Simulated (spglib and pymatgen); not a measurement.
A powder of Pr₂Fe₂S₂O₃ is tetragonal.

Simulated powder pattern, Co Kα, λ = 1.79026 Å (kinematic, ideal powder, no thermal factors, no anomalous dispersion; the 18 strongest lines at most, above 1 %, up to 2θ = 90°):

```tsv
2θ (°)	I/Imax (%)
11.39	13
26.03	14
30.78	93
34.65	23
36.19	25
38.06	53
38.71	100
43.27	31
52.12	52
59.71	9.6
60.55	41
61.76	28
64.11	16
66.77	39
76.81	16
83.03	9.9
89.12	11
89.52	9.6
```

### Question
What lattice and cell parameters give these lines?

### Answer
Centring I, a = b = 4.075 Å, c = 18.034 Å, α = β = γ = 90.00°. Lines: 11.39° (002), 26.03° (101), 30.78° (103), 34.65° (006), 36.19° (110), 38.06° (112), 38.71° (105), 43.27° (114), 52.12° (200), 59.71° (109), 60.55° (118), 61.76° (213), 64.11° (206), 66.77° (215), 76.81° (220), 83.03° (2 0 10), 89.12° (312), 89.52° (305). The structure behind the pattern has space group I4/mmm (No. 139); the lines alone need not fix it.

Structure: Materials Project mp-1079573, relaxed with DFT. By spglib and pymatgen, symprec 0.01 Å.
